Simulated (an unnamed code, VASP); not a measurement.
# SnGe2 in two plane-wave programs, part 2 of 2

One calculation is typed for both programs; each brings its own data sets. How far apart do they land? The cell is generated by rule, not measured, and may not be a known phase. The cell is taken from a series of runs on this material, whose earlier steps may have relaxed, scaled, displaced or heated it; both programs get it as it stands.

VASP 6.6.1 and the unnamed code.

So far. Step 2 (unnamed code: single point, PBEsol, pair 1): The run ends at a pressure of -1.04 GPa, with forces up to 1.2 eV/Å. Step 3 (VASP: single point, PBEsol, pair 1): The run ends at a pressure of -1.12 GPa, with forces up to 1.2 eV/Å.

The structure was built from a prototype and need not be the compound's stable phase.

## (5) the unnamed code: single point, PBEsol, pair 2

Level of this step: the unnamed code beside VASP: Kohn-Sham DFT, plane waves, PBEsol (unnamed code).

With cell and atoms fixed, the geometry can't cause a difference; cores, projectors, grids and the points listed under the comparison can.

The cell is taken from a series of runs on this material, whose earlier steps may have relaxed, scaled, displaced or heated it; both programs get it as it stands.

input.yaml

```yaml
crystal:
  lattice:
    - [5.9457589544, 5.9457589544, 0.0]
    - [5.9457589544, 0.0, 5.9457589544]
    - [5.9457589544, 0.0, -5.9457589544]
  atoms:
    - { symbol: Sn, position: [0.0, 0.5152149169, 0.5] }
    - { symbol: Sn, position: [0.0, -0.0152149169, 1.0] }
    - { symbol: Sn, position: [0.5, 0.2347850831, 0.75] }
    - { symbol: Sn, position: [0.5, 0.7652149169, 0.25] }
    - { symbol: Ge, position: [0.2071846067, 0.1571091132, 0.8964076967] }
    - { symbol: Ge, position: [0.2928153933, 0.5928908868, 0.3535923033] }
    - { symbol: Ge, position: [0.75, 0.1785168099, 0.875] }
    - { symbol: Ge, position: [0.75, 0.5714831901, 0.375] }
    - { symbol: Ge, position: [0.2928153933, 0.6142937199, 0.8535923033] }
    - { symbol: Ge, position: [0.2071846067, 0.1357062801, 0.3964076967] }
    - { symbol: Ge, position: [0.75, 0.1785168099, 0.375] }
    - { symbol: Ge, position: [0.75, 0.5714831901, 0.875] }
kpoints:
  mp_grid: { grid: [6, 6, 6] }
hamiltonian:
  xc: pbesol
scf:
  occupations: { method: methfessel_paxton, width: 0.2 }
output:
  forces: true
  stress: true
  eigenvalues: true
```

The run is started by

```console
$ dft run input.yaml --threads 8 --pin off --max-ram 14336MiB --backend cpu --events-out ev --progress --plain --runs-dir out
```

Numbers of over 12 decimals in the logs are rounded to 6 here.

The log of the run:

```text
[...]
Crystal: 12 atoms, lattice volume = 420.390 Å³
Basis set: ecut = 420 eV, 8099 PW (Γ), exchange–correlation on 120×120×120 points (8 copies of the dense FFT grid, shifted against one another)
Bands: 101, of which v1, the nominal top of the filled ones, is band 84 counted from 1 (83 counted from 0)
Symmetry: 8 space group operations
[...]
k-points: 46 of 216
[...]
k-point 0: bands = [... 80 lower, 4.8058, 4.8859, 5.0253, 5.3588, 5.6179, 5.6241, 6.0003, 6.1461, ... 13 higher]
  k-point 1: bands = [... 80 lower, 4.7591, 4.7927, 5.0735, 5.2161, 5.2555, 5.5475, 5.7720, 6.2053, ... 13 higher]
  k-point 2: bands = [... 80 lower, 4.4627, 4.6560, 4.8285, 4.8724, 4.9931, 5.3363, 5.5181, 5.8082, ... 13 higher]
  k-point 45: bands = [... 80 lower, 3.8124, 4.1055, 4.4196, 4.4290, 5.2188, 5.4740, 5.6676, 5.6991, ... 13 higher]
[key lines of the parts left out:]
SCF converged after 8 iterations
Free energy (F): -57815.380300 eV
Fermi energy:    4.935142 eV
P = ⅓ Tr σ = -1.8603 GPa (-18.603 kbar)
```

It took 30 s on 8 threads of Arm Neoverse N1, shared host; peak memory 2.8 GiB.

The run ends at a pressure of -1.86 GPa, with forces up to 1.5 eV/Å.

## (6) VASP: single point, PBEsol, pair 2

The same cell, functional, mesh and smearing now go to VASP, with its own data sets.

INCAR

```
SYSTEM = SnGe2
PREC = Accurate
ENCUT = 500
EDIFF = 1E-06
NELM = 120
ISMEAR = 1
SIGMA = 0.2
LREAL = .FALSE.
ALGO = Normal
GGA = PS
NBANDS = 104
LORBIT = 11
LWAVE = .FALSE.
LCHARG = .FALSE.
ISIF = 2
LASPH = .TRUE.
GGA_COMPAT = .FALSE.
KPAR = 2
```

POSCAR

```
SnGe2
1.0
    5.9457589544      5.9457589544      0.0000000000
    5.9457589544      0.0000000000      5.9457589544
    5.9457589544      0.0000000000     -5.9457589544
Sn Ge
4 8
Direct
    0.0000000000      0.5152149169      0.5000000000
    0.0000000000      0.9847850831      0.0000000000
    0.5000000000      0.2347850831      0.7500000000
    0.5000000000      0.7652149169      0.2500000000
    0.2071846067      0.1571091132      0.8964076966
    0.2928153933      0.5928908868      0.3535923034
    0.7500000000      0.1785168099      0.8750000000
    0.7500000000      0.5714831901      0.3750000000
    0.2928153933      0.6142937199      0.8535923034
    0.2071846067      0.1357062801      0.3964076966
    0.7500000000      0.1785168099      0.3750000000
    0.7500000000      0.5714831901      0.8750000000
```

KPOINTS

```
Automatic mesh
0
Gamma
6 6 6
0 0 0
```

The projector-augmented-wave data sets are Sn_d and Ge_d (PBE family, release 64).

The run is started by

```console
$ mpirun -np 2 vasp_std
```

The log of the run:

```text
[banner, memory and clock lines left out]
running    2 mpi-ranks, on    1 nodes
[...]
[... a notice as in an earlier step ...]

 LDA part: xc-table for (Slater+PW92), standard interpolation
 POSCAR, INCAR and KPOINTS ok, starting setup
[...]
entering main loop
       N       E                     dE             d eps       ncg     rms          rms(c)
DAV:   1     0.217737287568E+04    0.21774E+04   -0.75543E+04 11976   0.333E+03
DAV:   2     0.485420979166E+03   -0.16920E+04   -0.16226E+04  9568   0.104E+03
DAV:   3     0.107328267601E+02   -0.47469E+03   -0.46007E+03  9944   0.284E+02
DAV:   4    -0.428699529637E+02   -0.53603E+02   -0.52147E+02 10952   0.104E+02
[...]
DAV:  11    -0.448141002782E+02   -0.35877E-04   -0.11489E-04 10448   0.436E-02    0.129E-02
DAV:  12    -0.448141081321E+02   -0.78539E-05   -0.14492E-05  8800   0.168E-02    0.533E-03
DAV:  13    -0.448141091076E+02   -0.97548E-06   -0.37012E-06  7792   0.870E-03
   1 F= -.44814109E+02 E0= -.44815887E+02  d E =0.533293E-02
```

Hardware: 2 MPI ranks of Intel Xeon Platinum 8259CL at 2.50GHz (Skylake/Cascade Lake), shared host.

OUTCAR, selected parts (step 6):

```text
  Total       -5.4732347     -4.3035159     -5.4732347      0.0000000     -0.0000000      0.6650087
  in kB      -20.8594456    -16.4014446    -20.8594456      0.0000000     -0.0000000      2.5344632
  external PRESSURE =     -19.3734452 kB  Pullay stress =       0.0000000 kB

 POSITION                                       TOTAL-FORCE (eV/Angst)
 -----------------------------------------------------------------------------------
      6.03622      0.00000      0.09046         0.335037     -0.156862      0.335037
      5.85529      0.00000      5.85529        -0.335037     -0.156862     -0.335037
      8.82817      2.97288     -3.06334        -0.335037      0.156862     -0.335037
      9.00910      2.97288      3.06334         0.335037      0.156862      0.335037
      7.49583      1.23187     -4.39569         0.238367     -0.916549      0.238367
      7.36857      1.74101      1.42281        -0.238367      0.916549     -0.238367
     10.72328      4.45932     -4.14112         1.057514      0.000000      1.057514
     10.08688      4.45932      1.16824        -1.057514      0.000000     -1.057514
     10.46871      1.74101     -1.42281         0.238367      0.916549      0.238367
      4.39569      1.23187     -1.55007        -0.238367     -0.916549     -0.238367
      7.75040      4.45932     -1.16824         1.057514      0.000000      1.057514
     13.05976      4.45932     -1.80464        -1.057514     -0.000000     -1.057514
 -----------------------------------------------------------------------------------
    total drift:                               -0.000000      0.000000      0.000000

  FREE ENERGIE OF THE ION-ELECTRON SYSTEM (eV)
  ---------------------------------------------------
  free  energy   TOTEN  =       -44.8141091076 eV

  energy  without entropy=      -44.8194420414  energy(sigma->0) =      -44.81588675

[... 2 parts as in an earlier step ...]

[... 1 further part left out ...]
[key lines of the parts left out:]
E-fermi :   2.6730
```

The run ends at a pressure of -1.94 GPa, with forces up to 1.5 eV/Å.

## (7) Comparison

Compared:

| quantity | unnamed code | VASP | difference |
| --- | --- | --- | --- |
| pressure (GPa) | -1.86 | -1.94 | +0.08 |

Forces on 7 of the 12 atoms, those with the largest forces and the largest differences (eV/Å; atoms numbered as in POSCAR):

```
atom         unnamed x, y, z            VASP x, y, z
 Ge6   -0.237, 0.920, -0.237   -0.238, 0.917, -0.238
 Ge7     1.058, 0.000, 1.058     1.058, 0.000, 1.058
 Ge8   -1.058, 0.000, -1.058   -1.058, 0.000, -1.058
 Ge9     0.237, 0.920, 0.237     0.238, 0.917, 0.238
Ge10  -0.237, -0.920, -0.237  -0.238, -0.917, -0.238
Ge11     1.058, 0.000, 1.058     1.058, 0.000, 1.058
Ge12   -1.058, 0.000, -1.058   -1.058, 0.000, -1.058
```

The forces differ by 1.5 meV/Å r.m.s., which is 0.2 % of the r.m.s. force of 0.618 eV/Å (both taken over all components).

## (8) the unnamed code: single point, PBEsol, pair 3

With cell and atoms fixed, the geometry can't cause a difference; cores, projectors, grids and the points listed under the comparison can.

The cell is taken from a series of runs on this material, whose earlier steps may have relaxed, scaled, displaced or heated it; both programs get it as it stands.

input.yaml

```yaml
crystal:
  lattice:
    - [5.9457589544, 5.9457589544, 0.0]
    - [5.9457589544, 0.0, 5.9457589544]
    - [5.9457589544, 0.0, -5.9457589544]
  atoms:
    - { symbol: Sn, position: [0.0, 0.5202865559, 0.5] }
    - { symbol: Sn, position: [0.0, -0.0202865559, 1.0] }
    - { symbol: Sn, position: [0.5, 0.2297134441, 0.75] }
    - { symbol: Sn, position: [0.5, 0.7702865559, 0.25] }
    - { symbol: Ge, position: [0.1929128089, 0.167812151, 0.9035435955] }
    - { symbol: Ge, position: [0.3070871911, 0.582187849, 0.3464564045] }
    - { symbol: Ge, position: [0.75, 0.1963557465, 0.875] }
    - { symbol: Ge, position: [0.75, 0.5536442535, 0.375] }
    - { symbol: Ge, position: [0.3070871911, 0.6107249599, 0.8464564045] }
    - { symbol: Ge, position: [0.1929128089, 0.1392750401, 0.4035435955] }
    - { symbol: Ge, position: [0.75, 0.1963557465, 0.375] }
    - { symbol: Ge, position: [0.75, 0.5536442535, 0.875] }
kpoints:
  mp_grid: { grid: [6, 6, 6] }
hamiltonian:
  xc: pbesol
scf:
  occupations: { method: methfessel_paxton, width: 0.2 }
output:
  forces: true
  stress: true
  eigenvalues: true
```

The run is started by

```console
$ dft run input.yaml --threads 8 --pin off --max-ram 14336MiB --backend cpu --events-out ev --progress --plain --runs-dir out
```

The log of the run:

```text
[...]
Crystal: 12 atoms, lattice volume = 420.390 Å³
Basis set: ecut = 420 eV, 8099 PW (Γ), exchange–correlation on 120×120×120 points (8 copies of the dense FFT grid, shifted against one another)
Bands: 101, of which v1, the nominal top of the filled ones, is band 84 counted from 1 (83 counted from 0)
Symmetry: 8 space group operations
[...]
k-points: 46 of 216
[...]
k-point 0: bands = [... 80 lower, 4.8510, 4.8652, 5.1909, 5.2135, 5.5874, 5.6205, 5.7058, 6.0983, ... 13 higher]
  k-point 1: bands = [... 80 lower, 4.7481, 4.8198, 4.9623, 5.2592, 5.3512, 5.4837, 5.7036, 6.1029, ... 13 higher]
  k-point 2: bands = [... 80 lower, 4.5117, 4.5766, 4.7615, 4.8911, 5.1137, 5.4232, 5.5254, 5.8474, ... 13 higher]
  k-point 45: bands = [... 80 lower, 3.7979, 4.1225, 4.4324, 4.4514, 5.2242, 5.3064, 5.7188, 5.8955, ... 13 higher]
[key lines of the parts left out:]
SCF converged after 8 iterations
Free energy (F): -57816.762291 eV
Fermi energy:    4.929753 eV
P = ⅓ Tr σ = -2.8134 GPa (-28.134 kbar)
```

It took 28 s on 8 threads of Arm Neoverse N1, shared host; peak memory 2.8 GiB.

The run ends at a pressure of -2.81 GPa, with forces up to 1.5 eV/Å.

## (9) VASP: single point, PBEsol, pair 3

The same cell, functional, mesh and smearing now go to VASP, with its own data sets.

INCAR is that of step 6.

POSCAR

```
SnGe2
1.0
    5.9457589544      5.9457589544      0.0000000000
    5.9457589544      0.0000000000      5.9457589544
    5.9457589544      0.0000000000     -5.9457589544
Sn Ge
4 8
Direct
    0.0000000000      0.5202865559      0.5000000000
    0.0000000000      0.9797134441      0.0000000000
    0.5000000000      0.2297134441      0.7500000000
    0.5000000000      0.7702865559      0.2500000000
    0.1929128089      0.1678121510      0.9035435956
    0.3070871911      0.5821878490      0.3464564044
    0.7500000000      0.1963557465      0.8750000000
    0.7500000000      0.5536442535      0.3750000000
    0.3070871911      0.6107249599      0.8464564044
    0.1929128089      0.1392750401      0.4035435956
    0.7500000000      0.1963557465      0.3750000000
    0.7500000000      0.5536442535      0.8750000000
```

KPOINTS is that of step 6.

The run is started by

```console
$ mpirun -np 2 vasp_std
```

The log of the run:

```text
[... set-up lines as in an earlier step ...]
 entering main loop
       N       E                     dE             d eps       ncg     rms          rms(c)
DAV:   1     0.217369731328E+04    0.21737E+04   -0.75451E+04 11976   0.333E+03
DAV:   2     0.484593366926E+03   -0.16891E+04   -0.16195E+04  9568   0.104E+03
DAV:   3     0.943698293521E+01   -0.47516E+03   -0.46040E+03  9904   0.284E+02
DAV:   4    -0.443258607856E+02   -0.53763E+02   -0.52452E+02 11072   0.104E+02
[...]
DAV:  12    -0.461943268204E+02   -0.19845E-04   -0.96686E-05 11104   0.570E-02    0.987E-03
DAV:  13    -0.461943337736E+02   -0.69531E-05   -0.20023E-05 10264   0.248E-02    0.332E-03
DAV:  14    -0.461943345365E+02   -0.76293E-06   -0.23355E-06  7856   0.273E-02
   1 F= -.46194335E+02 E0= -.46194721E+02  d E =0.115995E-02
```

OUTCAR, selected parts (step 9):

```text
  Total       -8.0905140     -6.5258519     -8.0905140      0.0000000      0.0000000      1.5504304
  in kB      -30.8343505    -24.8711522    -30.8343505      0.0000000      0.0000000      5.9089589
  external PRESSURE =     -28.8466177 kB  Pullay stress =       0.0000000 kB

 POSITION                                       TOTAL-FORCE (eV/Angst)
 -----------------------------------------------------------------------------------
      6.06638      0.00000      0.12062         0.231674     -0.252017      0.231674
      5.82514      0.00000      5.82514        -0.231674     -0.252017     -0.231674
      8.79802      2.97288     -3.09350        -0.231674      0.252017     -0.231674
      9.03926      2.97288      3.09350         0.231674      0.252017      0.231674
      7.51704      1.14701     -4.37448         0.255872     -1.074681      0.255872
      7.34736      1.82587      1.40160        -0.255872      1.074681     -0.255872
     10.82934      4.45932     -4.03506         1.085977      0.000000      1.085977
      9.98081      4.45932      1.06218        -1.085977      0.000000     -1.085977
     10.48992      1.82587     -1.40160         0.255872      1.074681      0.255872
      4.37448      1.14701     -1.57128        -0.255872     -1.074681     -0.255872
      7.85646      4.45932     -1.06218         1.085977      0.000000      1.085977
     12.95369      4.45932     -1.91070        -1.085977      0.000000     -1.085977
 -----------------------------------------------------------------------------------
    total drift:                               -0.000000     -0.000000      0.000000

  FREE ENERGIE OF THE ION-ELECTRON SYSTEM (eV)
  ---------------------------------------------------
  free  energy   TOTEN  =       -46.1943345365 eV

  energy  without entropy=      -46.1954944848  energy(sigma->0) =      -46.19472119

[... 2 parts as in an earlier step ...]

[... 1 further part left out ...]
[key lines of the parts left out:]
E-fermi :   2.6673
```

The run ends at a pressure of -2.88 GPa, with forces up to 1.5 eV/Å.

## (10) Differences

Both answers:

| quantity | unnamed code | VASP | difference |
| --- | --- | --- | --- |
| pressure (GPa) | -2.81 | -2.88 | +0.07 |

Forces on 8 of the 12 atoms, those with the largest forces and the largest differences (eV/Å; atoms numbered as in POSCAR):

| atom | unnamed code x, y, z | VASP x, y, z |
| --- | --- | --- |
| Ge5 | 0.255, -1.078, 0.255 | 0.256, -1.075, 0.256 |
| Ge6 | -0.255, 1.078, -0.255 | -0.256, 1.075, -0.256 |
| Ge7 | 1.088, 0.000, 1.088 | 1.086, 0.000, 1.086 |
| Ge8 | -1.088, 0.000, -1.088 | -1.086, 0.000, -1.086 |
| Ge9 | 0.255, 1.078, 0.255 | 0.256, 1.075, 0.256 |
| Ge10 | -0.255, -1.078, -0.255 | -0.256, -1.075, -0.256 |
| Ge11 | 1.088, 0.000, 1.088 | 1.086, 0.000, 1.086 |
| Ge12 | -1.088, 0.000, -1.088 | -1.086, 0.000, -1.086 |

The forces differ by 1.8 meV/Å r.m.s., which is 0.3 % of the r.m.s. force of 0.651 eV/Å (both taken over all components).

## (11) Outcome

| Property | Result |
| --- | --- |
| r.m.s. force difference (single point, PBEsol, pair 1) | 0.20 % of the r.m.s. force |
| r.m.s. force difference (single point, PBEsol, pair 2) | 0.24 % of the r.m.s. force |
| r.m.s. force difference (single point, PBEsol, pair 3) | 0.28 % of the r.m.s. force |

What this shows: The r.m.s. force difference is 0.28 % of the r.m.s. force (single point, PBEsol, pair 3), within the 3 % picked in this series as the mark of a large difference. Such differences can come from data sets, numerical settings and the points named under the comparisons, not from the functional's error against experiment.

[Lines on the potential files, build, host, timing and source positions are cut from VASP's logs without a mark.]

[Logs are printed without paths, hosts, clocks, repeated set-up lines and the standing remarks that a program may print on its own settings, such as how far it seeks lower states.]

[Hosts, paths, dates, database ids (printed as entryN), source tags and the programs' standing remarks are cut or masked in the printed files.]

[VASP runs that did not converge can be left out without a line of their own.]
